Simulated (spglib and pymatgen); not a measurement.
Simulated powder pattern, Co Kα, λ = 1.79026 Å (kinematic, ideal powder, no thermal factors, no anomalous dispersion; the 14 strongest lines at most, above 1 %, up to 2θ = 90°):

```
2θ (°)  I/Imax (%)
------  ----------
24.31           29
29.45          100
36.82           21
37.99           22
38.38           22
45.62           27
45.96           28
46.09           39
55.11           25
57.43           14
61.10           12
63.45           12
63.99           12
68.13           12
```

Task: Which structure gives this pattern?
A. SmPS, Pnma (No. 62), a = 5.5000 Å, b = 5.4459 Å, c = 17.0049 Å, α = β = γ = 90.00°
B. SmEuS2, P4/mmm (No. 123), a = b = 4.0641 Å, c = 5.7364 Å, α = β = γ = 90.00°
C. SmBS3, Pna2₁ (No. 33), a = 7.4082 Å, b = 6.0564 Å, c = 8.8685 Å, α = β = γ = 90.00°
D. Sm6Ge3S14, P3 (No. 143), a = b = 10.1239 Å, c = 5.7705 Å, α = β = 90.00°, γ = 120.00°

Result: A, SmPS, Pnma (No. 62), a = 5.5000 Å, b = 5.4459 Å, c = 17.0049 Å, α = β = γ = 90.00°

Other candidates: SmEuS2, DFT-relaxed, Materials Project mp-1219053; SmBS3, DFT-relaxed, Materials Project mp-972448; Sm6Ge3S14, DFT-relaxed, Materials Project mp-1219159.

The structure is the DFT-relaxed one (GGA, GGA+U or r2SCAN) of Materials Project entry mp-1191565. By spglib and pymatgen, symprec 0.01 Å.
